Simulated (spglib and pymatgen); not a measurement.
Simulated powder pattern, Cu Kα1, λ = 1.54056 Å (kinematic, ideal powder, no thermal factors, no anomalous dispersion; the 14 strongest lines at most, above 1 %, up to 2θ = 90°):

```
2θ (°)  I/Imax (%)
------  ----------
19.34          8.2
37.05          9.0
39.25           22
43.36          100
44.30           27
45.31           17
56.09          5.5
60.65           11
65.28          7.5
69.70          6.9
73.99          5.1
80.88           14
82.31          7.3
86.41          7.4
```

Q: Which structure gives this pattern?
(A) NiIr3, I4/mmm (No. 139), a = b = 3.7619 Å, c = 7.6028 Å, α = β = γ = 90.00°
(B) Ti5Ge4, Pnma (No. 62), a = 6.6540 Å, b = 12.7934 Å, c = 6.7582 Å, α = β = γ = 90.00°
(C) TiNi, Pmma (No. 51), a = 4.0860 Å, b = 2.8562 Å, c = 4.5868 Å, α = β = γ = 90.00°
(D) TiS2, P-3m1 (No. 164), a = b = 3.4205 Å, c = 20.1829 Å, α = β = 90.00°, γ = 120.00°

A: C, TiNi, Pmma (No. 51), a = 4.0860 Å, b = 2.8562 Å, c = 4.5868 Å, α = β = γ = 90.00°

Other candidates: TiS2, DFT-relaxed, Materials Project mp-1101258; NiIr3, DFT-relaxed, Materials Project mp-1186350; Ti5Ge4, DFT-relaxed, Materials Project mp-1198692.

Coordinates from mp-603347 of the Materials Project (computed, not measured). (spglib and pymatgen; tolerance 0.01 Å.)
